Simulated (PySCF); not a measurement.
Gas-phase reaction: 2 CF4 + CH2FCF3 = 2 C2HF5 + F2

Method: PySCF energies (xtb for GFN2) plus ideal-gas RRHO corrections (1 bar). † marks an energy on the PBE0/def2-TZVP geometry and frequencies; other levels use their own. MP2 freezes the core. 6-31G* has spherical d functions here. All species are closed-shell singlets. MP2 isn't extrapolated to the basis-set limit; its ΔH°(298 K) is 604.9 kJ in def2-SVP and 579.0 kJ in def2-TZVPP. The harmonic model lacks anharmonicity and excited electronic states, which grow with temperature; levels with a mode under 35 cm⁻¹ are left out. Internal rotation in CH2FCF3, C2HF5 is treated as a harmonic vibration of one conformer, which makes the entropy rough.

ΔH° and ΔS° at 298 K: GFN2-xTB 473 kJ, 37 J/K; HF/6-31G* 631 kJ, 28 J/K; MP2/def2-SVP† 605 kJ, 29 J/K; MP2/def2-TZVPP† 579 kJ, 29 J/K; PBE/def2-TZVP† 524 kJ, 29 J/K.

With the heat capacities included, give log10 K (1 bar) at 500, 600, 800, 1000, 1200 K from GFN2-xTB, HF/6-31G*, MP2/def2-SVP†, MP2/def2-TZVPP†, PBE/def2-TZVP†.


| T (K) | GFN2-xTB | HF/6-31G* | MP2/def2-SVP† | MP2/def2-TZVPP† | PBE/def2-TZVP† |
|---|---|---|---|---|---|
| 500 | -47.4 | -64.4 | -61.6 | -58.9 | -53.2 |
| 600 | -39.2 | -53.4 | -51.0 | -48.8 | -44.0 |
| 800 | -28.8 | -39.6 | -37.8 | -36.1 | -32.6 |
| 1000 | -22.6 | -31.3 | -29.9 | -28.5 | -25.7 |
| 1200 | -18.4 | -25.7 | -24.6 | -23.4 | -21.0 |
